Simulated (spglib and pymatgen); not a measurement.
# TaCo$_{3}$: one structure

```cif
data_Co3Ta
_chemical_formula_sum 'Ta1 Co3'
_space_group_name_H-M_alt 'Pm-3m'
_space_group_IT_number 221
_space_group_name_Hall '-P 4 2 3'
_cell_length_a 3.62272
_cell_length_b 3.62272
_cell_length_c 3.62272
_cell_angle_alpha 90.000
_cell_angle_beta 90.000
_cell_angle_gamma 90.000
loop_
_atom_site_label
_atom_site_type_symbol
_atom_site_symmetry_multiplicity
_atom_site_Wyckoff_symbol
_atom_site_fract_x
_atom_site_fract_y
_atom_site_fract_z
_atom_site_occupancy
Ta1 Ta 1 a 0.00000 0.00000 0.00000 1
Co1 Co 3 c 0.00000 0.50000 0.50000 1
```

Task: Compute the powder pattern for Cu Kα radiation (λ = 1.54184 Å).

Result: Simulated powder pattern, Cu Kα, λ = 1.54184 Å (kinematic, ideal powder, no thermal factors, no anomalous dispersion; the 30 strongest lines at most, above 1 %, up to 2θ = 90°):

| 2θ (°) | d (Å) | I/Imax (%) | hkl |
|---|---|---|---|
| 24.57 | 3.623 | 33 | (100) |
| 35.03 | 2.562 | 28 | (110) |
| 43.26 | 2.092 | 100 | (111) |
| 50.38 | 1.811 | 48 | (200) |
| 56.83 | 1.620 | 16 | (210) |
| 62.83 | 1.479 | 12 | (211) |
| 74.01 | 1.281 | 29 | (220) |
| 79.35 | 1.208 | 8.1 | (221)+(300) |
| 84.59 | 1.146 | 5.7 | (310) |
| 89.79 | 1.092 | 36 | (311) |

Coordinates from mp-11358 of the Materials Project (computed, not measured). Analysis: spglib and pymatgen, 0.01 Å.
